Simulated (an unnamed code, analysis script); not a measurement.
# BaCo2As2: E(M) from dE/dM

For BaCo2As2, rebuild E(M) from the holding fields alone, and find where a free run should settle.

Program: the unnamed code. Level of theory: PBEsol, PAW set soft_1 (files made for PBE). Results are calculated unless marked as measured.

## Step 1: The starting structure

Symmetry: I4/mmm, No. 139, tetragonal system. Conventional cell: a = 4.002 Å, b = 4.002 Å, c = 12.391 Å, α = 90.00°, β = 90.00°, γ = 90.00°. Ba has 8 As at 3.43 Å and 8 Co at 3.69 Å nearest. Nearest to Co lie 4 As at 2.31 Å and 4 Co at 2.83 Å and 4 Ba at 3.69 Å. Nearest to As lie 4 Co at 2.31 Å and 4 Ba at 3.43 Å. Farther neighbours are not listed.

Structure file:

```cif
data_structure
_symmetry_space_group_name_H-M 'I4/mmm'
_symmetry_Int_Tables_number 139
_cell_length_a 4.0019
_cell_length_b 4.0019
_cell_length_c 12.3912
_cell_angle_alpha 90.000
_cell_angle_beta 90.000
_cell_angle_gamma 90.000
_cell_volume 198.45
loop_
_atom_site_label
_atom_site_type_symbol
_atom_site_symmetry_multiplicity
_atom_site_Wyckoff_symbol
_atom_site_fract_x
_atom_site_fract_y
_atom_site_fract_z
_atom_site_occupancy
Ba1 Ba 2 a 0.00000 0.00000 0.00000 1
Co1 Co 4 d 0.00000 0.50000 0.25000 1
As1 As 4 e 0.50000 0.50000 0.15708 1
```

The cell comes from the Materials Project, a database of computed structures, and the real compound, where it exists, may take another one.

The cell of this run holds 5 atoms, 2 of them with a starting moment; values «a cell» refer to the cell of the run in question.

## Step 2: One of the runs

Input file input.yaml:

```yaml
crystal:
  lattice:
    - [-2.0009678431, 2.0009678431, 6.1956056272]
    - [2.0009678431, -2.0009678431, 6.1956056272]
    - [2.0009678431, 2.0009678431, -6.1956056272]
  atoms:
    - { symbol: Ba, position: [0.0, 0.0, 0.0] }
    - { symbol: Co, position: [0.75, 0.25, 0.5], spin: 0.1665 }
    - { symbol: Co, position: [0.25, 0.75, 0.5], spin: 0.1665 }
    - { symbol: As, position: [0.65708188, 0.65708188, 0.0] }
    - { symbol: As, position: [0.34291812, 0.34291812, 0.0] }
magnetization:
  spin_polarized: true
  initial_magnetization: 0.333
  spin_locking: { lock_magnetization: hard }
kpoints:
  mp_grid: { grid: [14, 14, 14] }
hamiltonian:
  xc: pbesol
  pseudopotentials: { kind: paw, paw: { folder: soft_1 }, xc_functional: pbe }
scf:
  occupations: { method: fermi_dirac, width: 0.05 }
  max_iter: 120
  convergence: { dr2_threshold: 1.0e-08 }
  lower_state_search: "off"
basis:
  ecutwfc: 420.0
```

Launch:

```
dft run input.yaml --threads 1 --pin off --max-ram 2560MiB --backend cpu --events-out ev --progress --plain --runs-dir out
```

Numbers of over 12 decimals in the logs are rounded to 6 here.

Output:

```text
[...]
E_nonlocal   = 194.354658
  E_hartree    = 6880.552783
  E_xc         = -521.252019
  E_vxc        = -514.475898  (∫ρ·V_xc dr)
  E_paw        = -12142.054711  (= ΣΔE_a)
  E_vpaw       = -1398.620399  (= ΣTr[D̂ρ^β])
  E_aug_tail   = -0.000054  (compensation charges beyond the density's cutoff)
  E_ewald      = -6934.794207
  E_core_change = 2.461137  (= ΣΔE_core)
  E_smearing   = -0.046636  (= −TS)
  E_closure    = 0.000000  (closes the sum)
  Σ components = -25678.019342   (vs F -25678.019342, Δ=0.00e0)
[key lines of the parts left out:]
SCF converged after 15 iterations
Magnetization: 0.3330 μB (37.1665 up, 36.8335 down)
Free energy (F): -25678.019342 eV
Fermi energy:    12.412672 (↑ 12.355054, ↓ 12.470289) eV
```

The job ended after 6.3 min (1 thread of Intel Xeon at 2.50GHz (Skylake/Cascade Lake), shared host; peak memory 1.4 GiB).

## Step 3: The table

The runs differ in the fixed total moment M alone. Energies count from a run without spin. The field is B = (E_F↑ − E_F↓)/2μB.

| M (μB a cell) | E (meV a cell) | B (T) |
| --- | --- | --- |
| 0.333 | -10.99 | -995 |
| 0.667 | -31.98 | -1033 |
| 1 | -46.26 | -335 |
| 1.333 | ? | 977 |
| 1.667 | -6.41 | 2575 |
| 2 | 56.20 | 3871 |
| 2.333 | 141.15 | 4915 |
| 2.667 | 245.60 | 5886 |
| 3 | 367.82 | 6775 |

Wanted: E at M = 1.333 μB.

## Step 4: The relation

Moving δN electrons from the down to the up channel costs (E_F↑ − E_F↓) δN and raises M by 2 μB δN, so dE/dM = (E_F↑ − E_F↓)/2μB = B, and one tesla is 0.05788 meV per μB. Between neighbours the trapezoid rule gives ΔE ≈ ½ (B₁ + B₂) ΔM × 0.05788:

| from M | to M | ΔE by the rule (meV) | ΔE of the runs (meV) |
| --- | --- | --- | --- |
| 0.333 | 0.667 | -19.61 | -20.99 |
| 0.667 | 1 | -13.19 | -14.28 |
| 1 | 1.333 | 6.19 | ? |
| 1.333 | 1.667 | 34.34 | ? |
| 1.667 | 2 | 62.12 | 62.61 |
| 2 | 2.333 | 84.67 | 84.95 |
| 2.333 | 2.667 | 104.41 | 104.45 |
| 2.667 | 3 | 122.02 | 122.22 |

So E(1.333) ≈ -46.26 + ½ × (-335 + 977) × 0.333 × 0.05788 = -40.08 meV.

## Step 5: Where the field vanishes

B changes sign from negative to positive between 1 and 1.333 μB, a minimum of E. Linear interpolation puts B = 0 at M = 1 + 335 × 0.333 / 1312 = 1.09 μB.

## Step 6: Summary of results

```yaml
predicted_energy: -40.1 meV
computed_energy: -40.9 meV
moment_at_b_0_by_hand_and_by_a_free_run: 1.09 and 1.10 μB
```

What this shows: The rule predicts -40.08 meV, and the run gave -40.94 meV; the trapezoid rule takes B as linear between the points. A free run settled at 1.10 μB, against 1.09 μB by hand. Only parallel starts were used; spin–orbit coupling and spin fluctuations are left out. Energies are free energies at a smearing of 0.05 eV, and with partly filled levels differences shift, at times strongly, as the smearing goes to zero. In doubt: the program's search for lower states was switched off, so a lower magnetic state than those reached may exist.

[Logs and program files are shortened in this print: banners, set-up blocks, solver, clock and traceback lines can be left out without a mark of their own.]

[Logs are printed without paths, hosts, clocks, repeated set-up lines and the standing remarks that a program may print on its own settings, such as how far it seeks lower states.]

[Hosts, paths, dates, database ids (printed as entryN), source tags and the programs' standing remarks are cut or masked in the printed files.]
